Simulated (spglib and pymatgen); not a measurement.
This cell was written in a non-standard basis with a shifted origin.

```yaml
crystal:
  lattice:
    - [0.00000, 4.32003, -7.50080]
    - [-4.28706, 4.32003, 0.00000]
    - [4.28706, 4.32003, 0.00000]
  atoms:
    - { symbol: Al, position: [0.05781, 0.64288, 0.51227] }
    - { symbol: Al, position: [0.05781, 0.14288, 0.01227] }
    - { symbol: Al, position: [0.72277, 0.31040, 0.17979] }
    - { symbol: Al, position: [0.22361, 0.80998, 0.67937] }
    - { symbol: Al, position: [0.72277, 0.81040, 0.67979] }
    - { symbol: Al, position: [0.22361, 0.30998, 0.17937] }
    - { symbol: Ge, position: [0.55344, 0.64507, 0.51446] }
    - { symbol: Ge, position: [0.55344, 0.14507, 0.01446] }
    - { symbol: Nd, position: [0.39346, 0.22506, 0.59445] }
    - { symbol: Nd, position: [0.88429, 0.22964, 0.59903] }
    - { symbol: Nd, position: [0.39346, 0.72506, 0.09445] }
    - { symbol: Nd, position: [0.88429, 0.72964, 0.09903] }
```

Task: Reduce this cell to its standard setting and name the space group.

Result: Orthorhombic, point group mm2, Pearson symbol oP6; the primitive cell holds 6 atoms. Sites, in one of the equivalent choices of origin:

Space group Pmm2 (No. 25); a = 4.2871 Å, b = 4.3200 Å, c = 7.5008 Å, α = 90.00°, β = 90.00°, γ = 90.00°

```tsv
atom	site	symmetry	x	y	z
Nd	1b	mm2	0.0000	0.5000	0.0049
Nd	1a	mm2	0.0000	0.0000	0.4958
Al	1c	mm2	0.5000	0.0000	0.8314
Al	1c	mm2	0.5000	0.0000	0.1665
Al	1d	mm2	0.5000	0.5000	0.6656
Ge	1d	mm2	0.5000	0.5000	0.3358
```

The structure is the DFT-relaxed one (GGA, GGA+U or r2SCAN) of Materials Project entry mp-1220330. Analysis: spglib and pymatgen, 0.01 Å.
